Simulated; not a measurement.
## Short convergence ladders for a (100) slab of BaTe2 (cut from a parent of space group no. 140; 12 atoms in the cell)

```yaml
crystal:
  lattice:
    - [7.24395, 0.00000, 0.00000]
    - [0.00000, 9.05599, 0.00000]
    - [0.00000, 0.00000, 19.59319]
  atoms:
    - { symbol: Ba, position: [0.00000, 0.75000, 0.59243] }
    - { symbol: Ba, position: [0.00000, 0.25000, 0.59243] }
    - { symbol: Te, position: [0.86394, 0.50000, 0.35727] }
    - { symbol: Te, position: [0.63606, 0.00000, 0.64273] }
    - { symbol: Te, position: [0.36394, 0.50000, 0.64273] }
    - { symbol: Te, position: [0.13606, 0.00000, 0.35727] }
    - { symbol: Ba, position: [0.50000, 0.25000, 0.40757] }
    - { symbol: Ba, position: [0.50000, 0.75000, 0.40757] }
    - { symbol: Te, position: [0.36394, 0.00000, 0.54213] }
    - { symbol: Te, position: [0.13606, 0.50000, 0.45787] }
    - { symbol: Te, position: [0.86394, 0.00000, 0.45787] }
    - { symbol: Te, position: [0.63606, 0.50000, 0.54213] }
```

Base method: PBEsol, default PAW files made with PBE (plane waves).

Base settings: basis.ecutwfc = 30.9 Ry; kpoints.mp_grid.grid = 2 2 1; hamiltonian.xc = pbesol; hamiltonian.pseudopotentials = {kind: paw} (the program's default PAW files); scf.occupations.method = fermi_dirac; scf.occupations.width = 0.0015 Ry.

The count of work is k-points × plane waves × bands × iterations; it is no time. Core times come from one kind of shared machine, to one figure; runs under 30 s give none.

**The k-point mesh**

Only quantities that move along the ladder and can be compared are tabulated.

| kpoints.mp_grid.grid | free energy less the last step's (meV/atom) | largest difference of a force vector from the last step's (eV/Å) | gap on the mesh (eV) | count of work / last | core time / last (rough) |
|---|---|---|---|---|---|
| 1 1 1 | 38.28 | 0.243 | 1.347 | 0.050 | – |
| 2 1 1 | 10.59 | 0.075 | 1.235 | 0.10 | – |
| 2 2 1 | -2.71 | 0.049 | 1.236 | 0.20 | 0.2 |
| 3 2 1 | 1.05 | 0.007 | 0.931 | 0.20 | 0.2 |
| 3 3 1 | 0.56 | 0.006 | 0.931 | 0.20 | 0.2 |
| 4 3 1 | 0.07 | 0.003 | 0.953 | 0.30 | 0.3 |
| 5 4 1 | -0.02 | 0.000 | 1.021 | 0.45 | 0.4 |
| 6 5 1 | 0.00 | 0.000 | 0.931 | 0.60 | 0.6 |
| 8 6 1 | 0.00 | 0.000 | 0.953 | 1.0 | 1.0 |
| 9 7 1 | 0.00 | 0.000 | 0.931 | 1.0 | 1 |

Coarsest kpoints.mp_grid.grid that holds the free energy within 5 meV/atom of the last step, with all finer ones: 2 2 1, at 0.20 of the last step's count of work and about 0.2 of the last step's time; the step before is off by 11 meV/atom.

Coarsest kpoints.mp_grid.grid that holds the forces within 0.01 eV/Å of the last step, with all finer ones: 3 2 1, at 0.20 of the last step's count of work and about 0.2 of the last step's time; the step before is off by 0.049 eV/Å.

The gap on the mesh jumps up and down from mesh to mesh; it is no smooth measure of convergence.

**The depth of the slab**

The mesh stays at the base's, so the ladder's end is converged at best in this setting alone.

Only quantities that move along the ladder and can be compared are tabulated.

```csv
atoms,gap on the mesh (eV),count of work / last,core time / last (rough)
12,1.236,0.17,0.09
24,0.948,0.52,0.4
36,0.783,1.0,1
```

Smallest size that holds the gap on the mesh within 0.1 eV: not settled: the last two steps still differ by 0.17 eV, over half the tolerance, so the ladder does not show it.

On the base run: the starting cell comes from a database of computed structures (which also holds hypothetical and non-ambient phases and stackings), without a prior relaxation at this level. The slab is cut from that crystal, and its faces are unrelaxed. Its lattice was rescaled by up to half a per cent. Spin-orbit coupling is off. Spin polarisation is off, though cut faces can carry moments; a gap of a slab can lie between surface states. Another mesh or the band path of this cell gives a smaller gap, so this value is not converged in the mesh.

Keys are those of the program.
